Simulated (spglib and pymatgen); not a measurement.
MnCo: cubic, a = 2.8536 Å, b = 2.8536 Å, c = 2.8536 Å, α = 90.00°, β = 90.00°, γ = 90.00°.

Task: Give the spacings of the planes (-1 1 3) and (3 -1 -1) and the angle between them.

Result: d(-1 1 3) = 0.860 Å, d(3 -1 -1) = 0.860 Å, angle between normals 129.5°; both lie in the zone [1 4 -1].

Task: Give the spacings of the planes (1 2 -1) and (2 2 -1) and the angle between them.

Result: d(1 2 -1) = 1.165 Å, d(2 2 -1) = 0.951 Å, angle between normals 17.7°; both lie in the zone [0 -1 -2].

Task: Compute d for (-2 1 2) and (-2 3 3) and their interplanar angle.

Result: d(-2 1 2) = 0.951 Å, d(-2 3 3) = 0.608 Å, angle between normals 22.5°; both lie in the zone [-3 2 -4].

Structure: Materials Project mp-1009133, relaxed with DFT. (spglib and pymatgen; tolerance 0.01 Å.)
